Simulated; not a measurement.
DFT, PBE, plane waves, the program's default PAW files: Cs2Se (from the phase in space group 62, mp-1011696) (Se4Cs8), 12 atoms. Basis and mesh were picked for this test and aren't claimed converged.

```yaml
cell: 8.96, 5.54, 10.89 Å; 90, 90, 90°
task: single point
k mesh: 4×4×2
hamiltonian.xc: pbe
kind_of_files: paw
scf.occupations.method: fermi_dirac
scf.occupations.width: 0.05 eV
output.forces: true
binding of workers (--pin): off
k-point pools (--kpoint-pools): 1
memory maximum (--max-ram): 8GiB
accuracy: medium (default)
basis.precision: auto (default)
basis.xc_grid: 2 (default)
scf.eigensolver.kind: auto (default)
scf.mixing.algorithm: auto (default)
scf.mixing.preconditioner: auto (default)
scf.convergence.dr2_threshold: 5.41179e-07 (default)
scf.lower_state_search: light (default)
k-points after symmetry: 18
bands_at_the_start: 80
electrons: 136
plane waves at Γ: 10591
cutoff (eV): 420
FFT grid: 60×40×75
symmetry_operations: 8
```

One run each. The counts of a restarted run leave out the earlier run.

All on 4 threads. Base settings, kept where nothing else is said: earlier_run = none (default) (scf.initial_density.chi_scale, scf.initial_density.normalization, checkpoint.read, checkpoint.density_extrapolation, kpoints.initial_grid not set). The settings tried:
- checkpoint.read = first.ck, earlier_run = first_atom_moved_ang=0 orbitals_saved=true scf.convergence.dr2_threshold=0.001
- checkpoint.read = first.ck, earlier_run = first_atom_moved_ang=0.3 orbitals_saved=false
- kpoints.initial_grid = auto
- scf.initial_density.chi_scale = 0.1
- checkpoint.read = first.ck, earlier_run = first_atom_moved_ang=0 orbitals_saved=false scf.convergence.dr2_threshold=0.001
- the base settings
- checkpoint.read = first.ck, earlier_run = first_atom_moved_ang=0.1 orbitals_saved=false, checkpoint.density_extrapolation = none
- checkpoint.read = first.ck, earlier_run = first_atom_moved_ang=0 orbitals_saved=false hamiltonian.xc=lda
- scf.initial_density.chi_scale = 0, scf.initial_density.normalization = cell
- checkpoint.read = first.ck, earlier_run = first_atom_moved_ang=0.1 orbitals_saved=false, checkpoint.density_extrapolation = follow_atoms
- checkpoint.read = first.ck, earlier_run = first_atom_moved_ang=0 orbitals_saved=false kpoints.mp_grid.grid=2×2×1
- checkpoint.read = first.ck, earlier_run = first_atom_moved_ang=0.03 orbitals_saved=true, checkpoint.density_extrapolation = none
- checkpoint.read = first.ck, earlier_run = first_atom_moved_ang=0.03 orbitals_saved=false
- checkpoint.read = first.ck, earlier_run = first_atom_moved_ang=0.1 orbitals_saved=false

### Question
Which settings need the fewest SCF iterations (all cycles of the run, searches included), which the most, and do any fail to converge?

### Answer
Fewest SCF iterations (all cycles of the run, searches included), with those close behind: checkpoint.read = first.ck, earlier_run = first_atom_moved_ang=0 orbitals_saved=true scf.convergence.dr2_threshold=0.001 (2); checkpoint.read = first.ck, earlier_run = first_atom_moved_ang=0 orbitals_saved=false scf.convergence.dr2_threshold=0.001 (3); checkpoint.read = first.ck, earlier_run = first_atom_moved_ang=0.03 orbitals_saved=false (5). Most among those that reach the base run's result: kpoints.initial_grid = auto (12); checkpoint.read = first.ck, earlier_run = first_atom_moved_ang=0.1 orbitals_saved=false, checkpoint.density_extrapolation = none (9); scf.initial_density.chi_scale = 0, scf.initial_density.normalization = cell (9). All converged.

```tsv
setting	SCF iterations (all cycles of the run, searches included)	applications of H to a band	end
checkpoint.read = first.ck, earlier_run = first_atom_moved_ang=0 orbitals_saved=true scf.convergence.dr2_threshold=0.001	2	9443	converged
checkpoint.read = first.ck, earlier_run = first_atom_moved_ang=0 orbitals_saved=false scf.convergence.dr2_threshold=0.001	3	21959	converged
checkpoint.read = first.ck, earlier_run = first_atom_moved_ang=0.03 orbitals_saved=false	5	23106	converged
the base settings	6	21910	converged
checkpoint.read = first.ck, earlier_run = first_atom_moved_ang=0.1 orbitals_saved=false	6	25231	converged
checkpoint.read = first.ck, earlier_run = first_atom_moved_ang=0.1 orbitals_saved=false, checkpoint.density_extrapolation = follow_atoms	6	25231	converged
checkpoint.read = first.ck, earlier_run = first_atom_moved_ang=0 orbitals_saved=false kpoints.mp_grid.grid=2×2×1	6	26111	converged
checkpoint.read = first.ck, earlier_run = first_atom_moved_ang=0.3 orbitals_saved=false	7	26257	converged
checkpoint.read = first.ck, earlier_run = first_atom_moved_ang=0 orbitals_saved=false hamiltonian.xc=lda	7	25875	converged
scf.initial_density.chi_scale = 0.1	8	27770	converged
checkpoint.read = first.ck, earlier_run = first_atom_moved_ang=0.03 orbitals_saved=true, checkpoint.density_extrapolation = none	8	27253	converged
scf.initial_density.chi_scale = 0, scf.initial_density.normalization = cell	9	31348	converged
checkpoint.read = first.ck, earlier_run = first_atom_moved_ang=0.1 orbitals_saved=false, checkpoint.density_extrapolation = none	9	32109	converged
kpoints.initial_grid = auto	12	29107	converged
```

Keys are those of the program.
